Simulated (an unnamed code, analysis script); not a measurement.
## MnPd: which texture of moments is lowest

Wanted: the lowest arrangement of moments that fits this cell of MnPd.

Main program and level: unnamed code; PBE, PAW set soft_1.

Report form: the programs' logs are mostly left out.

### 1. Starting point

The structure is tetragonal, space group P4/mmm (No. 123). The conventional cell has a = 2.877 Å, b = 2.877 Å, c = 3.585 Å, α = 90.00°, β = 90.00°, γ = 90.00°. Mn has 8 Pd at 2.71 Å and 4 Mn at 2.88 Å nearest. Pd has 8 Mn at 2.71 Å and 4 Pd at 2.88 Å nearest. Farther neighbours are not listed.

The cell of this run holds 6 atoms, 3 of them with a starting moment; values «a cell» refer to the cell of the run in question.

### 2. Starting state

A collinear run comes first: it shows whether moments survive, and how large they are.

File input.yaml:

```yaml
crystal:
  lattice:
    - [2.877, 2.877, 0.0]
    - [-2.877, 0.0, -3.585]
    - [-2.877, 2.877, 3.585]
  atoms:
    - { symbol: Mn, position: [0.3333333333, 0.6666666667, 0.6666666667], spin: 3.5 }
    - { symbol: Mn, position: [0.0, 0.0, 0.0], spin: 3.5 }
    - { symbol: Mn, position: [0.6666666667, 0.3333333333, 0.3333333333], spin: 3.5 }
    - { symbol: Pd, position: [0.6666666667, 0.3333333333, 0.8333333333] }
    - { symbol: Pd, position: [0.3333333333, 0.6666666667, 0.1666666667] }
    - { symbol: Pd, position: [0.0, 0.0, 0.5] }
magnetization:
  spin_polarized: true
kpoints:
  mp_grid: { grid: [6, 6, 4] }
hamiltonian:
  xc: pbe
  pseudopotentials: { kind: paw, paw: { folder: soft_1 } }
scf:
  occupations: { method: fermi_dirac, width: 0.05 }
  max_iter: 120
  convergence: { dr2_threshold: 1.0e-08 }
  lower_state_search: "off"
output:
  write_density: true
  write_potential: true
  elf: true
  volumetric_format: npy
```

Run with:

```sh
dft run input.yaml --threads 2 --pin off --max-ram 5632MiB --backend cpu --events-out ev --progress --plain --runs-dir out
```

Wall time 21 s (2 threads of Arm Neoverse V2, shared host); peak memory 0.61 GiB; 41 s of CPU time.

Spin moment in the atom's sphere by atom:

```
atom  spin moment in the atom's sphere (μB)
 Mn1                                   3.91
 Mn2                                   3.91
 Mn3                                   3.91
 Pd4                                   0.37
 Pd5                                   0.37
 Pd6                                   0.37
```

Tables count atoms from 1; parts of the log count from 0.

The run ends ferromagnetic, with a net moment of 13.2 μB a cell. Only this order was typed.

Spin density in the ac plane at fractional y = 0.000, with atoms of Mn and Pd within 0.2 Å of it.

Values in e/Å³, 18 rows by 14 columns, each cell a mean:
```
5.0 2.9 0.7 0.2 0.0 0.0 0.0 0.0 0.0 0.0 0.1 0.3 1.3 3.6
1.6 1.0 0.3 0.1 0.0 0.0 0.0 0.0 0.0 0.0 0.1 0.2 0.5 1.2
0.3 0.2 0.1 0.0 0.0 0.0 0.0 0.0 0.0 0.0 0.0 0.1 0.1 0.2
0.1 0.1 0.0 0.0 0.0 0.0 0.0 0.0 0.0 0.0 0.0 0.0 0.0 0.1
0.0 0.0 0.0 0.0 0.0 0.0 0.0 0.0 0.0 0.0 0.0 0.0 0.0 0.0
0.0 0.0 0.0 0.0 0.0 0.0 0.0 0.0 0.0 0.0 0.0 0.0 0.0 0.0
0.1 0.1 0.0 0.0 0.0 0.0 0.0 0.0 0.0 0.0 0.0 0.0 0.1 0.1
0.2 0.2 0.1 0.0 0.0 0.0 0.0 0.0 0.0 0.0 0.0 0.0 0.1 0.2
0.3 0.2 0.1 0.0 0.0 0.0 0.0 0.0 0.0 0.0 0.0 0.0 0.1 0.3
0.3 0.2 0.1 0.0 0.0 0.0 0.0 0.0 0.0 0.0 0.0 0.0 0.1 0.2
0.1 0.1 0.1 0.0 0.0 0.0 0.0 0.0 0.0 0.0 0.0 0.0 0.1 0.1
0.0 0.0 0.0 0.0 0.0 0.0 0.0 0.0 0.0 0.0 0.0 0.0 0.0 0.0
0.0 0.0 0.0 0.0 0.0 0.0 0.0 0.0 0.0 0.0 0.0 0.0 0.0 0.0
0.0 0.0 0.0 0.0 0.0 0.0 0.0 0.0 0.0 0.0 0.0 0.0 0.0 0.0
0.2 0.1 0.1 0.0 0.0 0.0 0.0 0.0 0.0 0.0 0.0 0.0 0.1 0.2
0.8 0.5 0.2 0.1 0.0 0.0 0.0 0.0 0.0 0.0 0.0 0.1 0.3 0.6
3.8 2.2 0.6 0.2 0.0 0.0 0.0 0.0 0.0 0.0 0.1 0.2 1.0 2.7
7.3 4.0 0.9 0.2 0.0 0.0 0.0 0.0 0.0 0.0 0.1 0.3 1.7 5.1
```
Columns run along a (4.1 Å), rows up along c (5.4 Å). Atoms in or near the plane, at fractional coordinates: Mn at (0.00, 0.00), Pd at (0.00, 0.50).

Valence density in the ac plane at fractional y = 0.000, with atoms of Mn and Pd within 0.2 Å of it. It is the smooth field of the valence electrons, not physical close to the nuclei.

Values in e/Å³, 18 rows by 14 columns, each cell a mean:
```
19 11  2  1  0  0  0  0  0  0  0  1  5 13
 6  4  1  0  0  0  0  0  0  0  0  0  2  4
 1  1  0  0  0  0  0  0  0  0  0  0  0  1
 0  0  0  0  0  0  0  0  0  0  0  0  0  0
 0  0  0  0  0  0  0  0  0  0  0  0  0  0
 1  1  0  0  0  0  0  0  0  0  0  0  1  1
 4  3  1  0  0  0  0  0  0  0  0  1  2  3
11  8  3  1  0  0  0  0  0  0  0  1  5 10
16 12  5  1  0  0  0  0  0  0  0  2  7 13
13 10  4  1  0  0  0  0  0  0  0  1  6 11
 7  5  2  1  0  0  0  0  0  0  0  1  3  6
 2  1  1  0  0  0  0  0  0  0  0  0  1  1
 0  0  0  0  0  0  0  0  0  0  0  0  0  0
 0  0  0  0  0  0  0  0  0  0  0  0  0  0
 1  0  0  0  0  0  0  0  0  0  0  0  0  0
 3  2  1  0  0  0  0  0  0  0  0  0  1  2
14  8  2  0  0  0  0  0  0  0  0  1  4 10
26 15  3  1  0  0  0  0  0  0  0  1  6 19
```
Columns run along a (4.1 Å), rows up along c (5.4 Å). Atoms in or near the plane, at fractional coordinates: Mn at (0.00, 0.00), Pd at (0.00, 0.50).

ELF in the ac plane at fractional y = 0.000, with atoms of Mn and Pd within 0.2 Å of it. It is the smooth field of the valence electrons, not physical close to the nuclei.

Ten even steps from '0' (0.16) to '9' (0.78), each cell a mean:
```
87300111110157
54101111110024
10001111111000
00122111122100
11122111112211
22111111111112
44211111111134
23420110111342
12430110101331
12420110111342
34311111111233
33111111111123
11112111112111
01122111122210
00012111121000
32001111110013
86200111110047
98400111110168
```
Columns run along a (4.1 Å), rows up along c (5.4 Å). Atoms in or near the plane, at fractional coordinates: Mn at (0.00, 0.00), Pd at (0.00, 0.50).

### 3. Mesh refined

Levels at the Fermi energy are partly filled, so moments and energy differences can hang on the k-mesh, and the state is solved again on a denser one.

input.yaml, the sections that differ from step 2:

```yaml
crystal:
  lattice:
    - [2.877, 2.877, 0.0]
    - [-2.877, 0.0, -3.585]
    - [-2.877, 2.877, 3.585]
  atoms:
    - { symbol: Mn, position: [0.3333333333, 0.6666666667, 0.6666666667], spin: 3.91 }
    - { symbol: Mn, position: [0.0, 0.0, 0.0], spin: 3.91 }
    - { symbol: Mn, position: [0.6666666667, 0.3333333333, 0.3333333333], spin: 3.91 }
    - { symbol: Pd, position: [0.6666666667, 0.3333333333, 0.8333333333] }
    - { symbol: Pd, position: [0.3333333333, 0.6666666667, 0.1666666667] }
    - { symbol: Pd, position: [0.0, 0.0, 0.5] }
kpoints:
  mp_grid: { grid: [11, 11, 7] }
basis:
  ecutwfc: 420.0
checkpoint:
  read: start
  write: ck
  compress: false
  write_wavefunctions: false
  write_every: 100000
# magnetization, hamiltonian, scf: as in step 2
# output: removed
```

Run with:

```sh
dft run input.yaml --threads 4 --pin off --max-ram 11264MiB --backend cpu --events-out ev --progress --plain --runs-dir out
```

Wall time 29 s (4 threads); peak memory 1.7 GiB; 1.9 min of CPU time.

Spin moment in the atom's sphere by atom:

```
atom  spin moment in the atom's sphere (μB)
 Mn1                                   3.89
 Mn2                                   3.89
 Mn3                                   3.89
 Pd4                                   0.36
 Pd5                                   0.36
 Pd6                                   0.36
```

The run ends ferromagnetic, with a net moment of 13.0 μB a cell, against 13.2 μB on the first mesh.

Signs and angles in the names of the patterns follow the order of the magnetic atoms in the input, which need not be their order in space.

In the spinor runs that follow the search for lower states is off.

### 4. Start: ferro

The parallel pattern comes first.

input.yaml, the sections that differ from step 3:

```yaml
crystal:
  lattice:
    - [2.877, 2.877, 0.0]
    - [-2.877, 0.0, -3.585]
    - [-2.877, 2.877, 3.585]
  atoms:
    - { symbol: Mn, position: [0.3333333333, 0.6666666667, 0.6666666667], spin: 3.89, spin_axis: [0.0, 0.0, 1.0] }
    - { symbol: Mn, position: [0.0, 0.0, 0.0], spin: 3.89, spin_axis: [0.0, 0.0, 1.0] }
    - { symbol: Mn, position: [0.6666666667, 0.3333333333, 0.3333333333], spin: 3.89, spin_axis: [0.0, 0.0, 1.0] }
    - { symbol: Pd, position: [0.6666666667, 0.3333333333, 0.8333333333] }
    - { symbol: Pd, position: [0.3333333333, 0.6666666667, 0.1666666667] }
    - { symbol: Pd, position: [0.0, 0.0, 0.5] }
magnetization:
  noncollinear: true
# kpoints, hamiltonian, scf, basis: as in step 3
# checkpoint: removed
```

Run with:

```sh
dft run input.yaml --threads 2 --pin off --max-ram 5632MiB --backend cpu --events-out ev --progress --plain --runs-dir out
```

Elapsed: 5.3 min, on 2 threads; peak memory 3.3 GiB; 11 min of CPU time.

It ends ferromagnetic; the largest site carries 3.89 μB.

Spin moment in the atom's sphere by atom:

```
atom  x (μB)  y (μB)  z (μB)  size
 Mn1    0.00    0.00    3.89  3.89
 Mn2    0.00    0.00    3.89  3.89
 Mn3    0.00    0.00    3.89  3.89
 Pd4    0.00    0.00    0.36  0.36
 Pd5    0.00    0.00    0.36  0.36
 Pd6    0.00    0.00    0.36  0.36
```

### 5. Start: umbrella

A symmetric pattern; a run keeps it where it is stationary.

input.yaml, the sections that differ from step 4:

```yaml
crystal:
  lattice:
    - [2.877, 2.877, 0.0]
    - [-2.877, 0.0, -3.585]
    - [-2.877, 2.877, 3.585]
  atoms:
    - { symbol: Mn, position: [0.3333333333, 0.6666666667, 0.6666666667], spin: 3.89, spin_axis: [0.894427, 0.0, 0.447214] }
    - { symbol: Mn, position: [0.0, 0.0, 0.0], spin: 3.89, spin_axis: [-0.447214, 0.774597, 0.447214] }
    - { symbol: Mn, position: [0.6666666667, 0.3333333333, 0.3333333333], spin: 3.89, spin_axis: [-0.447214, -0.774597, 0.447214] }
    - { symbol: Pd, position: [0.6666666667, 0.3333333333, 0.8333333333] }
    - { symbol: Pd, position: [0.3333333333, 0.6666666667, 0.1666666667] }
    - { symbol: Pd, position: [0.0, 0.0, 0.5] }
output:
  write_density: true
  write_potential: true
  elf: true
  volumetric_format: npy
# kpoints, hamiltonian, scf, basis, magnetization: as in step 4
```

Elapsed: 24 min, on 2 threads; peak memory 4.9 GiB.

It ends coplanar compensated; the largest site carries 3.84 μB.

Spin moment in the atom's sphere by atom:

```
atom  x (μB)  y (μB)  z (μB)  size
 Mn1    3.84    0.00    0.00  3.84
 Mn2   -1.92    3.32    0.00  3.84
 Mn3   -1.92   -3.32    0.00  3.84
 Pd4    0.02    0.03    0.00  0.04
 Pd5   -0.04    0.00    0.00  0.04
 Pd6    0.02   -0.03    0.00  0.04
```

### 6. Start: 120 degrees in the xy plane

input.yaml, the sections that differ from step 5:

```yaml
crystal:
  lattice:
    - [2.877, 2.877, 0.0]
    - [-2.877, 0.0, -3.585]
    - [-2.877, 2.877, 3.585]
  atoms:
    - { symbol: Mn, position: [0.3333333333, 0.6666666667, 0.6666666667], spin: 3.89, spin_axis: [1.0, 0.0, 0.0] }
    - { symbol: Mn, position: [0.0, 0.0, 0.0], spin: 3.89, spin_axis: [-0.5, 0.866025, 0.0] }
    - { symbol: Mn, position: [0.6666666667, 0.3333333333, 0.3333333333], spin: 3.89, spin_axis: [-0.5, -0.866025, 0.0] }
    - { symbol: Pd, position: [0.6666666667, 0.3333333333, 0.8333333333] }
    - { symbol: Pd, position: [0.3333333333, 0.6666666667, 0.1666666667] }
    - { symbol: Pd, position: [0.0, 0.0, 0.5] }
# kpoints, hamiltonian, scf, basis, magnetization: as in step 5
# output: removed
```

Run time: 9.2 min. Hardware: 2 threads; peak memory 3.3 GiB; 18 min of CPU time.

It ends coplanar compensated; the largest site carries 3.84 μB.

Spin moment in the atom's sphere by atom:

```
atom  x (μB)  y (μB)  z (μB)  size
 Mn1    3.84    0.00    0.00  3.84
 Mn2   -1.92    3.32    0.00  3.84
 Mn3   -1.92   -3.32    0.00  3.84
 Pd4    0.02    0.03    0.00  0.04
 Pd5   -0.04    0.00    0.00  0.04
 Pd6    0.02   -0.03    0.00  0.04
```

### 7. Start: collinear ++-

input.yaml, the sections that differ from step 6:

```yaml
crystal:
  lattice:
    - [2.877, 2.877, 0.0]
    - [-2.877, 0.0, -3.585]
    - [-2.877, 2.877, 3.585]
  atoms:
    - { symbol: Mn, position: [0.3333333333, 0.6666666667, 0.6666666667], spin: 3.89, spin_axis: [0.0, 0.0, 1.0] }
    - { symbol: Mn, position: [0.0, 0.0, 0.0], spin: 3.89, spin_axis: [0.0, 0.0, 1.0] }
    - { symbol: Mn, position: [0.6666666667, 0.3333333333, 0.3333333333], spin: 3.89, spin_axis: [0.0, 0.0, -1.0] }
    - { symbol: Pd, position: [0.6666666667, 0.3333333333, 0.8333333333] }
    - { symbol: Pd, position: [0.3333333333, 0.6666666667, 0.1666666667] }
    - { symbol: Pd, position: [0.0, 0.0, 0.5] }
# kpoints, hamiltonian, scf, basis, magnetization: as in step 6
```

The job ended after 6.7 min (2 threads; peak memory 3.3 GiB).

It ends ferrimagnetic; the largest site carries 3.85 μB.

Spin moment in the atom's sphere by atom:

```
atom  x (μB)  y (μB)  z (μB)  size
 Mn1    0.00    0.00    3.84  3.84
 Mn2    0.00    0.00    3.84  3.84
 Mn3    0.00    0.00   -3.85  3.85
 Pd4    0.00    0.00    0.17  0.17
 Pd5    0.00    0.00    0.09  0.09
 Pd6    0.00    0.00    0.09  0.09
```

### 8. Start: random 2

Random directions favour no pattern, so the moments can find one that was not thought of.

input.yaml, the sections that differ from step 7:

```yaml
crystal:
  lattice:
    - [2.877, 2.877, 0.0]
    - [-2.877, 0.0, -3.585]
    - [-2.877, 2.877, 3.585]
  atoms:
    - { symbol: Mn, position: [0.3333333333, 0.6666666667, 0.6666666667], spin: 3.89, spin_axis: [-0.800658, 0.533784, -0.272067] }
    - { symbol: Mn, position: [0.0, 0.0, 0.0], spin: 3.89, spin_axis: [-0.710304, 0.560634, 0.425625] }
    - { symbol: Mn, position: [0.6666666667, 0.3333333333, 0.3333333333], spin: 3.89, spin_axis: [0.461803, 0.39674, 0.793307] }
    - { symbol: Pd, position: [0.6666666667, 0.3333333333, 0.8333333333] }
    - { symbol: Pd, position: [0.3333333333, 0.6666666667, 0.1666666667] }
    - { symbol: Pd, position: [0.0, 0.0, 0.5] }
# kpoints, hamiltonian, scf, basis, magnetization: as in step 7
```

It took 35 min on 2 threads; peak memory 4.9 GiB; 71 min of CPU time.

It ends coplanar compensated; the largest site carries 3.84 μB.

### 9. Start: random 1

input.yaml, the sections that differ from step 8:

```yaml
crystal:
  lattice:
    - [2.877, 2.877, 0.0]
    - [-2.877, 0.0, -3.585]
    - [-2.877, 2.877, 3.585]
  atoms:
    - { symbol: Mn, position: [0.3333333333, 0.6666666667, 0.6666666667], spin: 3.89, spin_axis: [0.227963, -0.965606, 0.125054] }
    - { symbol: Mn, position: [0.0, 0.0, 0.0], spin: 3.89, spin_axis: [-0.173777, -0.758059, 0.628608] }
    - { symbol: Mn, position: [0.6666666667, 0.3333333333, 0.3333333333], spin: 3.89, spin_axis: [0.461401, -0.603349, -0.650445] }
    - { symbol: Pd, position: [0.6666666667, 0.3333333333, 0.8333333333] }
    - { symbol: Pd, position: [0.3333333333, 0.6666666667, 0.1666666667] }
    - { symbol: Pd, position: [0.0, 0.0, 0.5] }
# kpoints, hamiltonian, scf, basis, magnetization: as in step 8
```

Run time: 37 min. Hardware: 2 threads; peak memory 4.9 GiB; 75 min of CPU time.

It ends coplanar compensated; the largest site carries 3.84 μB.

### 10. The textures side by side

The last two columns average e·e over the pairs of the two nearest shells of magnetic atoms: 1 is parallel, −1 opposed.

The states reached:

```
                      start           final state  energy (meV/magnetic atom)  net moment (μB/cell)  mean moment (μB)  least moment (μB)  typed angles to the first (deg)  final angles to the first (deg)  triple product of the first three  mean cosine, nearest magnetic neighbours  second shell
                      ferro         ferromagnetic                         132                 13.04             3.886              3.886                              0 0                              0 0                                  0                                         1             1
                   umbrella  coplanar compensated                           0               1.00e-4             3.836              3.836                          102 102                          120 120                                  0                                      -0.5          -0.5
120 degrees in the xy plane  coplanar compensated                           0               1.00e-4             3.836              3.836                          120 120                          120 120                                  0                                      -0.5          -0.5
              collinear ++-         ferrimagnetic                       17.18                 4.288             3.845              3.844                            0 180                            0 180                                  0                                     -0.33         -0.33
                   random 2  coplanar compensated                           0               3.00e-4             3.836              3.836                           41 112                          120 120                           -1.00e-4                                      -0.5          -0.5
                   random 1  coplanar compensated                           0               2.00e-4             3.836              3.836                            40 53                          120 120                                  0                                      -0.5          -0.5
```

### 11. Summary of results

```
lowest state found                                    : coplanar compensated
mean cosine between nearest magnetic neighbours there : -0.5
net moment of the lowest state                        : 1.0e-4 μB a cell
mean moment in the lowest state                       : 3.84 μB
```

The lowest state found is coplanar compensated, reached from the start «umbrella», 17.2 meV a magnetic atom under the next one (ferrimagnetic). The lowest collinear state among those run (ferrimagnetic) lies 17.2 meV a magnetic atom above a non-collinear one. 4 of the 6 converged starts end within 0.1 meV of the lowest. 3 starts left the typed angles, so their energies belong to the state reached. Without spin–orbit coupling only the angles between moments count. Only the listed patterns were tried. The 6 spinor runs took 2 h of wall time, added up. Energies are free energies at a smearing of 0.05 eV, and with partly filled levels differences shift, at times strongly, as the smearing goes to zero. In doubt: the program's search for lower states was switched off, so a lower magnetic state than those reached may exist.

[Logs and program files are shortened in this print: banners, set-up blocks, solver, clock and traceback lines can be left out without a mark of their own.]

[Logs are printed without paths, hosts, clocks, repeated set-up lines and the standing remarks that a program may print on its own settings, such as how far it seeks lower states.]

[Hosts, paths, dates, database ids (printed as entryN), source tags and the programs' standing remarks are cut or masked in the printed files.]
